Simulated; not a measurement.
# Relaxing random alloy of the monoclinic HfO2-TiO2 line, x = 0.125 (96 atoms), part 3 of 4

Wanted: the relaxed structure of random alloy of the monoclinic HfO2-TiO2 line, x = 0.125 (96 atoms) and its electronic structure.

Kohn-Sham DFT, PBE, PAW (set soft_2), plane waves.

The cell: 28 Hf, 64 O and 4 Ti. The host structure and its lattice constant were typed by rule, without a check against the phase diagram. The levels lack spin–orbit coupling.

So far. Step 3 (Cell and atoms relaxed): The relaxation changed the energy by -29.3 meV/atom, and atoms moved by 0.095 Å r.m.s., 0.18 Å at most.

## 6. K-mesh 3×3×2

Large cells are often run on few k-points; this run checks whether the reference had enough.

File input.yaml:

```yaml
crystal:
  lattice:
    - [10.26302, 0.01022, -0.00265]
    - [0.01032, 10.34042, -0.00244]
    - [-1.77419, -0.00423, 10.54037]
  atoms:
    [... the 96 atom lines of step 5 ...]
kpoints:
  mp_grid: { grid: [3, 3, 2] }
hamiltonian:
  xc: pbe
scf:
  occupations: { method: fermi_dirac, width: 0.025 }
output:
  forces: true
  stress: true
  populations: true
  dos:
    method: { smearing: { sigma: 0.08 } }
    de: 0.05
    projected: { site_lists: { Hf: [Hf], O: [O], Ti: [Ti] } }
  eigenvalues: true
```

Launch:

```
> dft run input.yaml --threads 6 --pin off --max-ram 102400MiB --backend cuda --events-out ev --progress --plain --runs-dir out
```

The log of the run:

```text
[...]
GPU FFT provider: cuFFT
GPU libraries: cuBLAS 13.8.2, cuFFT 12.4.0, cuSOLVER 12.3.4
Crystal: 96 atoms, lattice volume = 1118.536 Å³
Basis set: ecut = 420 eV, 21885 PW (Γ), exchange–correlation on 144×144×144 points (8 copies of the dense FFT grid, shifted against one another)
Bands: 696, of which v1, the nominal top of the filled ones, is band 580 counted from 1 (579 counted from 0)
Symmetry: 1 space group operations
[...]
k-points: 10 of 18 (time reversal used)
[...]
GPU buffer pool allocated for 373248 grid points (all kernels)
[...]
SCF iter   1: F=—  HF=-486680.246721 eV  |F-HF|=—  |Δ(HF+E_count)|=         —  Δρ=3.64e-3  dr2=1.57e-1  ethr=1.77e-3  ⟨swp⟩=5.0  Hψ=20810  notcnv=0  defer=827
[...]
SCF iter  10: F=—  HF=-486680.247552 eV  |F-HF|=—  |Δ(HF+E_count)|=   2.11e-7  Δρ=3.43e-6  dr2=1.44e-7  ethr=4.74e-11  ⟨swp⟩=2.0  Hψ=11400  notcnv=0  defer=1070
SCF iter  11: F=-486680.247552 eV  HF=-486680.247552 eV  |F-HF|=1.43e-8  |Δ(HF+E_count)|=   1.69e-8  Δρ=1.04e-6  dr2=1.38e-8  ethr=8.62e-12  ⟨swp⟩=10.0  Hψ=28090  notcnv=0
SCF 1 converged in 11 iterations: F = -486680.247552 eV  dr2 = 1.38e-8
[...]
SCF converged after 11 iterations
Free energy (F): -486680.247552 eV
[...]
Internal energy: -486680.247552 eV  (E = F + TS)
E sigma→0 (E₀):  -486680.247552 eV
Fermi energy:    14.514697 eV
[...]
Σ components = -486680.247552   (vs F -486680.247552, Δ=0.00e0)
--- Forces (eV/Å), atoms counted from 1 ---
  atom   1  Hf    -0.00383435     0.00246304     0.00366981
  atom   2  Hf    -0.00296402     0.00058103    -0.00364337
  atom   3  Hf    -0.00309609     0.00053131    -0.00145063
  atom   4  Hf    -0.00399518    -0.00183006    -0.00010604
[...]
atom  96  O      0.00046439    -0.00182992    -0.00070981
  max |Σ_I F_I| component: 2.62e-5 eV/Å
--- Stress (GPa, compression-positive) ---
       -0.028336      -0.000196       0.004717
       -0.000196       0.002830       0.000292
        0.004717       0.000292      -0.000398
  P = ⅓ Tr σ = -0.0086 GPa (-0.086 kbar)
--- Band table (eV; the first three rows and the last of 10) ---
[...]
--- Löwdin populations: 96 sites ---
  site symbol       q [e]
     0     Hf     24.5799
     1     Hf     24.5722
     2     Hf     24.5730
[...]
95      O      6.6907
  spilling = 0.002587 (of n_electrons = 1160.000000)
```

Run time: 15 s. Hardware: 1 × NVIDIA H100 80GB HBM3 with 6 threads of AMD EPYC 7R13 (Zen 3), shared host; peak memory 3.1 GiB; 42 s of CPU time.

That memory is the host's; the program planned up to 31.5 GiB on the GPU.

Geometry and reference: those of the single point at the relaxed geometry.

Forces differ from those of the single point at the relaxed geometry by 0.05 meV/Å r.m.s.

## 7. Coarser k-mesh (Γ alone)

 Besides, the k-mesh goes from 2×2×2 to 1×1×1.

Edit input.yaml of step 6 so:

```diff
@@ -8,3 +8,3 @@
 kpoints:
-  mp_grid: { grid: [3, 3, 2] }
+  mp_grid: { grid: [1, 1, 1] }
 hamiltonian:
```

The log of the run:

```text
[...]
GPU FFT provider: cuFFT
GPU libraries: cuBLAS 13.8.2, cuFFT 12.4.0, cuSOLVER 12.3.4
Crystal: 96 atoms, lattice volume = 1118.536 Å³
Basis set: ecut = 420 eV, 21885 PW (Γ), exchange–correlation on 144×144×144 points (8 copies of the dense FFT grid, shifted against one another)
Bands: 696, of which v1, the nominal top of the filled ones, is band 580 counted from 1 (579 counted from 0)
Symmetry: 1 space group operations
[...]
k-points: 1
[...]
GPU buffer pool allocated for 373248 grid points (all kernels)
[...]
SCF iter   1: F=—  HF=-486679.995995 eV  |F-HF|=—  |Δ(HF+E_count)|=         —  Δρ=3.57e-3  dr2=1.51e-1  ethr=1.77e-3  ⟨swp⟩=5.0  Hψ=2078  notcnv=0  defer=84
[...]
SCF iter  10: F=—  HF=-486679.998133 eV  |F-HF|=—  |Δ(HF+E_count)|=   2.42e-7  Δρ=3.52e-6  dr2=1.52e-7  ethr=5.21e-11  ⟨swp⟩=2.0  Hψ=1138  notcnv=0  defer=107
SCF iter  11: F=-486679.998133 eV  HF=-486679.998133 eV  |F-HF|=1.46e-8  |Δ(HF+E_count)|=   2.14e-8  Δρ=1.08e-6  dr2=1.44e-8  ethr=8.62e-12  ⟨swp⟩=10.0  Hψ=2818  notcnv=0
SCF 1 converged in 11 iterations: F = -486679.998133 eV  dr2 = 1.44e-8
[...]
SCF converged after 11 iterations
Free energy (F): -486679.998133 eV
[...]
Internal energy: -486679.998133 eV  (E = F + TS)
E sigma→0 (E₀):  -486679.998133 eV
Fermi energy:    14.537599 eV
[...]
Σ components = -486679.998133   (vs F -486679.998133, Δ=0.00e0)
--- Forces (eV/Å), atoms counted from 1 ---
  atom   1  Hf    -0.01709362     0.00716964    -0.00254048
  atom   2  Hf     0.00560542     0.00874127    -0.00922516
  atom   3  Hf     0.00656186    -0.01342769     0.00069624
  atom   4  Hf    -0.01582536    -0.01171733     0.00012006
[...]
atom  96  O     -0.00490816    -0.00242558    -0.00424820
  max |Σ_I F_I| component: 1.43e-5 eV/Å
--- Stress (GPa, compression-positive) ---
       -0.065358      -0.000788      -0.051093
       -0.000788      -0.038658       0.000785
       -0.051093       0.000785       0.162172
  P = ⅓ Tr σ = 0.0194 GPa (0.194 kbar)
--- Band table (eV) ---
[...]
--- Löwdin populations: 96 sites ---
  site symbol       q [e]
     0     Hf     24.5761
     1     Hf     24.5686
     2     Hf     24.5701
[...]
95      O      6.6925
  spilling = 0.002587 (of n_electrons = 1160.000000)
```

Wall time 4.7 s (1 × NVIDIA H100 80GB HBM3 with 6 threads); peak memory 1.2 GiB; 5.4 s of CPU time.

That memory is the host's; the program planned up to 4.6 GiB on the GPU.

Geometry and reference: those of the single point at the relaxed geometry.

Forces differ from those of the single point at the relaxed geometry by 6.8 meV/Å r.m.s.; the energy by +2.6 meV/atom and the pressure by +0.028 GPa.

## 8. Functional HSE06

HSE06 mixes in a quarter of exact exchange at short range, which counters self-interaction, at a higher cost.

This step: Kohn-Sham DFT, HSE06, PAW (set soft_2), plane waves.

Edit input.yaml of step 7 so:

```diff
@@ -10,3 +10,3 @@
 hamiltonian:
-  xc: pbe
+  xc: hse06
 scf:
```

The log of the run:

```text
Warning: output.stress: scf.convergence.dr2_threshold = 1e-7 eV (the SCF's general default) is looser than the 1.6e-9 eV advised for a printed stress (1e-10 eV for each atom of the cell: 96, of which 16 are counted). What an SCF threshold leaves in a stress goes as its square root, and in the free energy as the threshold itself, and one threshold admits the most on a small cell: [...]
Warning: output.stress: scf.exx.energy_threshold = 1e-6 eV is looser than the 1.6e-7 eV advised for a stress under a hybrid functional (1e-8 eV for each atom of the cell: 96, of which 16 are counted). Every SCF of the exchange loop can meet its threshold on dr2 while the loop round them stops early: [...]
exact exchange: scf.exx.singularity resolves to wigner_seitz, which cuts the screened interaction at the faces of the exchange supercell's Wigner-Seitz cell, so that each pair interacts once, at the shortest of its separations (the periodic images that this leaves out come, [...]
[...]
GPU FFT provider: cuFFT
GPU libraries: cuBLAS 13.8.2, cuFFT 12.4.0, cuSOLVER 12.3.4
Crystal: 96 atoms, lattice volume = 1118.536 Å³
Basis set: ecut = 420 eV, 21885 PW (Γ), exchange–correlation on 144×144×144 points (8 copies of the dense FFT grid, shifted against one another)
Bands: 696, of which v1, the nominal top of the filled ones, is band 580 counted from 1 (579 counted from 0)
Symmetry: 1 space group operations
[...]
k-points: 1
[...]
GPU buffer pool allocated for 373248 grid points (all kernels)
[...]
SCF iter   1: F=—  HF=-486680.113677 eV  |F-HF|=—  |Δ(HF+E_count)|=         —  Δρ=3.74e-3  dr2=1.68e-1  ethr=1.77e-3  ⟨swp⟩=6.0  Hψ=3457  notcnv=0  reapply=1
[...]
SCF iter   5: F=—  HF=-486680.130400 eV  |F-HF|=—  |Δ(HF+E_count)|=   3.40e-6  Δρ=3.47e-4  dr2=8.21e-4  ethr=6.99e-8  ⟨swp⟩=4.0  Hψ=2724  notcnv=0  defer=3
SCF iter   6: F=-486680.130666 eV  HF=-486680.130621 eV  |F-HF|=4.51e-5  |Δ(HF+E_count)|=   2.21e-4  Δρ=1.23e-4  dr2=8.12e-5  ethr=6.99e-8  ⟨swp⟩=4.0  Hψ=1490  notcnv=0  defer=3
SCF 1 stopped early in 6 iterations: F = -486680.130666 eV  dr2 = 8.12e-5
[...]
GPU FFT provider: cuFFT
GPU libraries: cuBLAS 13.8.2, cuFFT 12.4.0, cuSOLVER 12.3.4
[...]
GPU buffer pool allocated for 373248 grid points (all kernels)
[...]
Exchange kernel: α = 0.2500, screened, ω = 0.2079 Å⁻¹, Wigner–Seitz truncation, v(0) = 924.4402 eV·Å³, q-mesh 1×1×1, nearest image of the exchange supercell L = 10.26 Å, pair-density grid 54×54×54, without the augmentation charges, whose exchange is taken in its separable form (sized by the pseudopotential files, [...]
Frozen-core exchange: fock
SCF iter   1: F=—  HF=-486683.054782 eV  |F-HF|=—  |Δ(HF+E_count)|=         —  Δρ=1.74e-2  dr2=4.98e0  ethr=7.00e-8  ⟨swp⟩=8.0  Hψ=4906  notcnv=0  reapply=1
[...]
SCF iter   8: F=—  HF=-486681.212388 eV  |F-HF|=—  |Δ(HF+E_count)|=   1.64e-3  Δρ=3.89e-4  dr2=2.22e-3  ethr=7.00e-8  ⟨swp⟩=6.0  Hψ=1542  notcnv=0
SCF iter   9: F=-486681.211932 eV  HF=-486681.211955 eV  |F-HF|=2.30e-5  |Δ(HF+E_count)|=   4.33e-4  Δρ=8.32e-5  dr2=1.74e-4  ethr=7.00e-8  ⟨swp⟩=3.0  Hψ=1456  notcnv=0
SCF 2 stopped early in 9 iterations: F = -486681.211932 eV  dr2 = 1.74e-4
  Residual-converged pass: ⟨swp⟩=4.0  Hψ=2208  notcnv=0  max |occ|·‖R‖ = 5.0e-6 eV (tolerance 6.7e-6 eV)  dr2=1.73e-4  dr2_onsite=5.53e-6  max |Δocc| = 0.0e0
[...]
hybrid outer 1: dexx = +6.513e-1 eV, tail = 1.47e-2 eV
GPU FFT provider: cuFFT
GPU libraries: cuBLAS 13.8.2, cuFFT 12.4.0, cuSOLVER 12.3.4
GPU buffer pool allocated for 373248 grid points (all kernels)
[...]
Frozen-core exchange: fock
SCF iter   1: F=—  HF=-486681.181924 eV  |F-HF|=—  |Δ(HF+E_count)|=         —  Δρ=1.44e-4  dr2=1.62e-4  ethr=6.34e-6  ⟨swp⟩=5.0  Hψ=1421  notcnv=0
[...]
SCF iter   8: F=—  HF=-486681.182061 eV  |F-HF|=—  |Δ(HF+E_count)|=   9.95e-9  Δρ=1.27e-6  dr2=1.73e-8  ethr=7.91e-12 (applied; sched 4.39e-12)  ⟨swp⟩=4.0  Hψ=1291  notcnv=0  defer=1
SCF iter   9: F=-486681.182061 eV  HF=-486681.182061 eV  |F-HF|=2.33e-9  |Δ(HF+E_count)|=   1.40e-9  Δρ=5.97e-7  dr2=7.70e-9  ethr=1.45e-11 (applied; sched 1.09e-12)  ⟨swp⟩=2.0  Hψ=1281  notcnv=0
SCF 3 converged in 9 iterations: F = -486681.182061 eV  dr2 = 7.70e-9
[...]
hybrid outer 2: dexx = +7.922e-5 eV, tail = 1.81e-6 eV, Δε = 8.18e-3 eV (about 2.14e-4 eV left of the loop's levels), ΔF = 1.61e-2 eV/Å (tail 3.09e-3)
GPU FFT provider: cuFFT
GPU libraries: cuBLAS 13.8.2, cuFFT 12.4.0, cuSOLVER 12.3.4
GPU buffer pool allocated for 373248 grid points (all kernels)
[...]
Frozen-core exchange: fock
SCF iter   1: F=—  HF=-486681.182050 eV  |F-HF|=—  |Δ(HF+E_count)|=         —  Δρ=3.40e-6  dr2=1.15e-7  ethr=7.79e-10  ⟨swp⟩=20.0  Hψ=2590  notcnv=0  reapply=1
[...]
SCF iter   3: F=-486681.182050 eV  HF=-486681.182050 eV  |F-HF|=1.11e-9  |Δ(HF+E_count)|=   4.71e-9  Δρ=6.41e-7  dr2=6.34e-9  ethr=1.45e-11 (applied; sched 1.82e-12)  ⟨swp⟩=2.0  Hψ=1280  notcnv=0
SCF 4 converged in 3 iterations: F = -486681.182050 eV  dr2 = 6.34e-9
[...]
hybrid SCF converged: 3 outer / 21 inner (+6 warm-up), last move |dexx| = 3.25e-8 eV, tail = 1.66e-8 eV
Stability not checked: this state was not tested for a lower state beside it, because the functional holds exact exchange (a hybrid, or Hartree-Fock), whose exchange loop this test does not read (fock_operator; see scf.lower_state_search)
Free energy (F): -486681.182050 eV
Frozen-core exchange: fock
[...]
Internal energy: -486681.182050 eV  (E = F + TS)
E sigma→0 (E₀):  -486681.182050 eV
Fermi energy:    14.278099 eV
[...]
Σ components = -486681.182050   (vs F -486681.182050, Δ=5.82e-11)
--- Forces (eV/Å), atoms counted from 1 ---
  atom   1  Hf    -0.18599332    -0.02472559    -0.08572019
  atom   2  Hf     0.17782509     0.01396152     0.09611305
  atom   3  Hf     0.16099902     0.01911889     0.09608873
  atom   4  Hf    -0.19466641    -0.01101898    -0.10847839
[...]
atom  96  O      0.12394991    -0.00345834    -0.00989541
  max |Σ_I F_I| component: 5.25e-5 eV/Å
--- Stress (GPa, compression-positive) ---
       -5.884519       0.018624      -0.264400
        0.018624      -5.823846       0.005330
       -0.264400       0.005329      -5.741508
  P = ⅓ Tr σ = -5.8166 GPa (-58.166 kbar)
--- Band table (eV) ---
[...]
--- Löwdin populations: 96 sites ---
  site symbol       q [e]
     0     Hf     24.4354
     1     Hf     24.4269
     2     Hf     24.4290
[...]
95      O      6.7559
  spilling = 0.002951 (of n_electrons = 1160.000000)
```

Elapsed: 58 s, on 1 × NVIDIA H100 80GB HBM3 with 6 threads; peak memory 5.3 GiB; 3.9 min of CPU time.

That memory is the host's; the program planned up to 5.7 GiB on the GPU.

The program notes that the exchange threshold is loose for the stress and the SCF threshold is loose for the stress.

Geometry and reference: those of the coarser k-mesh.

Forces differ from the reference by 106 meV/Å r.m.s.; the pressure by -5.8 GPa and the gap by +1.6 eV. It took 12 times the reference's time.

The run gave:

- free energy: -486681.1820 eV
- free energy per atom: -5069.5956 eV/atom
- SCF cycles: 27
- pressure: -5.817 GPa
- r.m.s. force component: 0.1072 eV/Å
- longest force: 0.4085 eV/Å
- Fermi energy: 14.28 eV
- gap (highest filled to lowest empty level): 4.319 eV
- spilling of the projection: 0.002951

Length of the force by element and coordination:

```csv
element,coordination,atoms,mean length of the force (eV/Å),spread,least,most
Hf,all,28,0.185,0.0264,0.116,0.223
O,all,64,0.156,0.0593,0.098,0.333
O,3,32,0.170,0.0732,0.103,0.333
O,4,32,0.141,0.0355,0.098,0.248
Ti,all,4,0.371,0.0363,0.319,0.408
```

Löwdin charges by element and coordination (they lack the spilled electrons, 0.036 e an atom on average):

```csv
element,coordination,atoms,mean charge (e),spread,least,most
Hf,all,28,1.57,0.0071,1.56,1.59
O,all,64,-0.734,0.0277,-0.783,-0.681
O,3,32,-0.708,0.0112,-0.727,-0.681
O,4,32,-0.759,0.0101,-0.783,-0.746
Ti,all,4,1.59,0.0045,1.58,1.59
```

States in the cell by windows of 1 eV, zero at the Fermi level; the larger projections on atomic orbitals stand beside the total:

```csv
from (eV),to (eV),total,O p,Hf d,Ti d,Hf f
-18,-16,0.0,0.0,0.0,0.0,0.0
-16,-15,355.4,0.8,0.2,0.0,353.8
-15,-14,36.6,0.1,0.0,0.0,36.3
-14,-9,0.0,0.0,0.0,0.0,0.0
-9,-8,1.4,1.0,0.3,0.0,0.0
-8,-7,25.9,18.5,4.9,0.4,0.0
-7,-6,87.8,64.0,17.0,2.5,0.1
-6,-5,65.7,52.0,8.3,1.6,0.2
-5,-4,70.7,59.9,6.5,1.4,0.2
-4,-3,90.6,81.3,5.7,1.0,0.2
-3,-2,41.9,39.6,1.3,0.2,0.1
-2,2,0.0,0.0,0.0,0.0,0.0
2,3,22.0,2.4,1.4,17.4,0.0
3,4,15.3,1.7,6.8,5.7,0.0
4,5,49.2,5.5,34.3,5.8,0.0
```

Between -26 and -18 eV lie 128 more states.

The stored curve holds about 904 of the 1160 electrons; the rest, give or take the few that broadening carries across the Fermi level, lie in deeper levels below its range.

The levels nearest the highest filled one (over half full), pooled over k-points and spins:

```csv
level less the highest filled one (eV),occupation
-0.467,2
-0.446,2
-0.378,2
-0.195,2
-0.140,2
0,2
4.32,0
4.50,0
4.57,0
4.57,0
4.71,0
4.74,0
```

(Continued in part 4 of 4.)

[Logs are printed without paths, hosts, clocks, repeated set-up lines and the standing remarks that a program may print on its own settings, such as how far it seeks lower states.]

[Hosts, paths, dates, database ids (printed as entryN), source tags and the programs' standing remarks are cut or masked in the printed files.]
